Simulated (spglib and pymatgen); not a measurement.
This cell was written in a non-standard basis with a shifted origin.

```yaml
crystal:
  lattice:
    - [-4.59332, 3.11808, 9.58036]
    - [4.80248, 16.05750, -9.32233]
    - [1.71273, 6.56500, -14.11297]
  atoms:
    - { symbol: In, position: [0.02283, 0.68826, 0.84755] }
    - { symbol: In, position: [0.02283, 0.97318, 0.56263] }
    - { symbol: In, position: [0.30775, 0.68826, 0.49001] }
    - { symbol: In, position: [0.30775, 0.68826, 0.84755] }
    - { symbol: In, position: [0.73791, 0.97318, 0.92017] }
    - { symbol: In, position: [0.02283, 0.97318, 0.92017] }
    - { symbol: In, position: [0.73791, 0.97318, 0.27771] }
    - { symbol: In, position: [0.02283, 0.68826, 0.20509] }
    - { symbol: N, position: [0.02283, 0.33072, 0.70976] }
    - { symbol: N, position: [0.37103, 0.33072, 0.05796] }
    - { symbol: N, position: [0.37103, 0.98252, 0.40616] }
    - { symbol: N, position: [0.02283, 0.33072, 0.38386] }
    - { symbol: N, position: [0.67463, 0.67892, 0.36156] }
    - { symbol: N, position: [0.67463, 0.33072, 0.70976] }
    - { symbol: N, position: [0.02283, 0.33072, 0.05796] }
    - { symbol: Sr, position: [0.35251, 0.00104, 0.54322] }
    - { symbol: Sr, position: [0.69315, 0.33072, 0.55418] }
    - { symbol: Sr, position: [0.68951, 0.33072, 0.21720] }
    - { symbol: Sr, position: [0.02283, 0.33072, 0.88386] }
    - { symbol: Sr, position: [0.02283, 0.33072, 0.21720] }
    - { symbol: Sr, position: [0.35251, 0.33072, 0.21354] }
    - { symbol: Sr, position: [0.68951, 0.66404, 0.88388] }
    - { symbol: Sr, position: [0.35615, 0.99740, 0.88384] }
    - { symbol: Sr, position: [0.02283, 0.33072, 0.55052] }
    - { symbol: Sr, position: [0.36347, 0.66040, 0.22450] }
    - { symbol: Sr, position: [0.02283, 0.00104, 0.21354] }
    - { symbol: Sr, position: [0.69315, 0.66040, 0.22450] }
    - { symbol: Sr, position: [0.69315, 0.33072, 0.88386] }
    - { symbol: Sr, position: [0.69315, 0.66040, 0.55418] }
    - { symbol: Sr, position: [0.35615, 0.33072, 0.55052] }
    - { symbol: Sr, position: [0.68219, 0.00104, 0.54322] }
    - { symbol: Sr, position: [0.35251, 0.00104, 0.21354] }
    - { symbol: Sr, position: [0.35251, 0.33072, 0.88386] }
    - { symbol: Sr, position: [0.02283, 0.66040, 0.55418] }
```

Q: Find the space group, the conventional cell and the occupied Wyckoff positions.

A: Cubic, point group m-3m, Pearson symbol cF136; the primitive cell holds 34 atoms. Sites, in one of the equivalent choices of origin:

Space group Fm-3m (No. 225); a = 15.659 Å, b = 15.659 Å, c = 15.659 Å, α = 90.00°, β = 90.00°, γ = 90.00°

```
atom  site  symmetry       x       y       z
----  ----  --------  ------  ------  ------
Sr     24e      4m.m  0.0000  0.0000  0.1667
Sr     48i      m.m2  0.1648  0.1648  0.5000
Sr      4b      m-3m  0.5000  0.5000  0.5000
In     32f       .3m  0.1788  0.1788  0.1788
N      24e      4m.m  0.0000  0.0000  0.3259
N       4a      m-3m  0.0000  0.0000  0.0000
```

The structure is the DFT-relaxed one (GGA, GGA+U or r2SCAN) of Materials Project entry mp-641775. By spglib and pymatgen, symprec 0.01 Å.
